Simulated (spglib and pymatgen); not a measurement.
## NaSc(SiO3)2: a form to analyse

Here is the system:

```
CELL_PARAMETERS angstrom
      4.99930    -4.57723     0.00000
      4.99930     4.57723     0.00000
     -1.63995     0.00000     5.16735
ATOMIC_POSITIONS crystal
  Na 0.69974 0.30026 0.75000
  Na 0.30026 0.69974 0.25000
  Sc 0.10557 0.89443 0.75000
  Sc 0.89443 0.10557 0.25000
  Si 0.62290 0.79626 0.75525
  Si 0.37710 0.20374 0.24475
  Si 0.20374 0.37710 0.74475
  Si 0.79626 0.62290 0.25525
  O  0.64676 0.65480 0.97578
  O  0.35324 0.34520 0.02422
  O  0.34520 0.35324 0.52422
  O  0.65480 0.64676 0.47578
  O  0.39273 0.88643 0.69604
  O  0.60727 0.11357 0.30396
  O  0.11357 0.60727 0.80396
  O  0.88643 0.39273 0.19604
  O  0.96059 0.80299 0.35449
  O  0.03941 0.19701 0.64551
  O  0.19701 0.03941 0.14551
  O  0.80299 0.96059 0.85449
```

Q: Find the space group, the conventional cell and the occupied Wyckoff positions.

A: Monoclinic, point group 2/m, Pearson symbol mS40; the primitive cell holds 20 atoms. Sites, in one of the equivalent choices of origin:

Space group C2/c (No. 15); a = 9.999 Å, b = 9.154 Å, c = 5.421 Å, α = 90.00°, β = 107.61°, γ = 90.00°

| atom | site | symmetry | x | y | z |
|---|---|---|---|---|---|
| Na | 4e | 2 | 0.0000 | 0.3003 | 0.2500 |
| Sc | 4e | 2 | 0.0000 | 0.1056 | 0.7500 |
| Si | 8f | 1 | 0.2904 | 0.0867 | 0.2447 |
| O | 8f | 1 | 0.3492 | 0.0040 | 0.0242 |
| O | 8f | 1 | 0.3604 | 0.2469 | 0.3040 |
| O | 8f | 1 | 0.1182 | 0.0788 | 0.1455 |

Coordinates from mp-7074 of the Materials Project (computed, not measured). Analysis: spglib and pymatgen, 0.01 Å.
